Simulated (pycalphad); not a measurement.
# Phase fractions of Al-6.548Mn-23.14Cr (wt.%)

CALPHAD calculation (pycalphad, COST 507 light-alloy database (1999)), 1 atm. The data set is of 1999 and partly superseded. Not assessed as a whole: an extrapolation from subsystems, which can miss ternary compounds. Phase fractions are per mole of atoms. Diffusion is slow at the low end, where real alloys seldom reach equilibrium.

```
T (°C)  LIQUID  AL9CR4_L  AL4CR  AL11CR2  AL4MN  AL6MN
------  ------  --------  -----  -------  -----  -----
1057     1.000         -      -        -      -      -
977      0.578         -  0.422        -      -      -
897      0.382         -  0.618        -      -      -
817          -         -  0.335    0.477  0.188      -
737          -         -  0.335    0.477  0.188      -
657          -         -  0.335    0.477  0.188      -
577          -         -  0.335    0.477  0.188      -
497          -         -  0.586    0.151      -  0.263
417          -         -  0.586    0.151      -  0.263
337          -         -  0.586    0.151      -  0.263
257          -         -  0.586    0.151      -  0.263
```

Database names, with the compositions (at.%) that they take in these runs: AL9CR4_L: Al 69 Cr 31; AL4CR: Al 80 Cr 20; AL11CR2: Al 85 Cr 15; AL4MN: Al 80 Mn 20; AL6MN: Al 86 Mn 14.
